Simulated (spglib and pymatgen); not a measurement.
Total pair distribution g(r) of the ideal crystal, all pairs weighted alike, broadened by a Gaussian of σ = 0.08 Å:

```
r (Å) | g(r)
      1.8 |  0.00
      1.9 | # 0.05
      2.0 | ######### 0.80
      2.1 | ############################ 2.65
      2.2 | ###################### 2.07
      2.3 | #### 0.40
      2.4 |  0.02
      2.5 |  0.02
      2.6 | ### 0.27
      2.7 | ########### 1.05
      2.8 | ############### 1.40
      2.9 | ########## 0.94
      3.0 | ##### 0.49
      3.1 | # 0.13
      3.2 | # 0.07
      3.3 | ###### 0.54
      3.4 | ################## 1.73
      3.5 | ############################## 2.81
      3.6 | ############################ 2.62
      3.7 | ###################### 2.04
      3.8 | ################ 1.52
      3.9 | ############# 1.18
      4.0 | ########### 1.05
      4.1 | ########## 0.91
      4.2 | ##### 0.51
      4.3 | ###### 0.53
      4.4 | ######## 0.73
      4.5 | ######## 0.72
      4.6 | ########### 1.04
      4.7 | ############# 1.21
      4.8 | ############ 1.15
      4.9 | ############ 1.17
      5.0 | ######## 0.71
      5.1 | #### 0.40
      5.2 | ##### 0.44
      5.3 | ###### 0.58
      5.4 | ######## 0.71
      5.5 | ########## 0.95
      5.6 | ############# 1.18
      5.7 | ############# 1.21
      5.8 | ############ 1.10
      5.9 | ########## 0.96
      6.0 | ###### 0.59
```

Question: Pick the candidate that matches the pair distribution.
(A) CsGeBiS4, P2₁/c (No. 14), a = 6.7032 Å, b = 7.0311 Å, c = 19.1921 Å, α = γ = 90.00°, β = 109.20°
(B) CsEuSiS4, P2₁2₁2₁ (No. 19), a = 6.5589 Å, b = 6.8581 Å, c = 17.7975 Å, α = β = γ = 90.00°
(C) CsSiBiS4, P2₁/c (No. 14), a = 9.4975 Å, b = 7.1273 Å, c = 13.1058 Å, α = γ = 90.00°, β = 108.09°

Answer: C, CsSiBiS4, P2₁/c (No. 14), a = 9.4975 Å, b = 7.1273 Å, c = 13.1058 Å, α = γ = 90.00°, β = 108.09°

Other candidates: CsEuSiS4, DFT-relaxed, Materials Project mp-1192887; CsGeBiS4, DFT-relaxed, Materials Project mp-553970.

Coordinates from mp-558426 of the Materials Project (computed, not measured). By spglib and pymatgen, symprec 0.01 Å.
